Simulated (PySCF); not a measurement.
Gas-phase reaction: Si₂N + 4 Cl₂ ⇌ 2 SiCl₄ + N

Computed with PySCF and rigid-rotor harmonic-oscillator thermochemistry at 1 bar. Table values come from the NASA 1993 polynomials. After a fit of one offset per element over all species, the range-separated, M06-2X, PBE0/def2-QZVP and CCSD(T)/def2-TZVPP enthalpies, where run, lie to one side of the table for Si₂N (-17 kJ/mol): a fault of the table's entry, another state or a shared error of the levels is possible; this was not checked at source. † marks an energy on the PBE0/def2-TZVP geometry and frequencies; other levels use their own. Open shells (unrestricted): Si₂N (multiplicity 2, electronic degeneracy 4), N (multiplicity 4); the rest are closed-shell singlets. Spin-orbit splitting is ignored; it lowers the true energy and changes the entropy of Si₂N. The harmonic model lacks anharmonicity and excited electronic states, which grow with temperature; levels with a mode under 35 cm⁻¹ are left out. The table's entry may be an old estimate for Si₂N, SiCl₄ (not checked at source).

| level | ΔH°(298 K), kJ | minus table | ΔG°(1800 K), kJ |
|---|---|---|---|
| table | -1250.3 | - | -686.1 |
| M06-2X/def2-TZVP† | -1229.4 | 20.9 | -668.4 |
| PBE/def2-TZVP† | -1093.2 | 157.1 | -532.1 |
| PBE0/def2-QZVP† | -1208.5 | 41.8 | -647.4 |
| PBE0/def2-TZVP | -1221.7 | 28.6 | -660.7 |
| r2SCAN/def2-TZVP† | -1279.9 | -29.6 | -718.8 |
